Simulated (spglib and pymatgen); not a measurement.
Gd2SO2: a form to analyse

A powder of Gd₂SO₂ is trigonal.

Simulated powder pattern, Cu Kα, λ = 1.54184 Å (kinematic, ideal powder, no thermal factors, no anomalous dispersion; the 18 strongest lines at most, above 1 %, up to 2θ = 90°):

```tsv
2θ (°)	I/Imax (%)
26.70	20
26.74	22
29.93	100
38.15	30
40.59	6.0
47.15	31
49.25	25
55.03	19
56.86	17
62.20	7.2
62.25	7.7
63.93	8.9
70.56	8.1
75.39	5.7
76.90	14
77.00	5.3
81.58	6.9
89.27	9.1
```

Q: What lattice and cell parameters give these lines?

A: Centring P, a = b = 3.8549 Å, c = 6.6675 Å, α = β = 90.00°, γ = 120.00°. Lines: 26.70° (1 0 -1 0), 26.74° (0002), 29.93° (0 1 -1 1)+(1 0 -1 1), 38.15° (1 0 -1 2)+(0 1 -1 2), 40.59° (0003), 47.15° (1 1 -2 0), 49.25° (0 1 -1 3)+(1 0 -1 3), 55.03° (1 1 -2 2), 56.86° (2 0 -2 1)+(0 2 -2 1), 62.20° (0 2 -2 2)+(2 0 -2 2), 62.25° (1 0 -1 4)+(0 1 -1 4), 63.93° (1 1 -2 3), 70.56° (2 0 -2 3)+(0 2 -2 3), 75.39° (1 1 -2 4), 76.90° (1 2 -3 1)+(2 1 -3 1), 77.00° (0 1 -1 5)+(1 0 -1 5), 81.58° (2 1 -3 2)+(1 2 -3 2), 89.27° (1 2 -3 3)+(2 1 -3 3). The structure behind the pattern has space group P-3m1 (No. 164); the lines alone need not fix it.

Coordinates from mp-4805 of the Materials Project (computed, not measured). By spglib and pymatgen, symprec 0.01 Å.
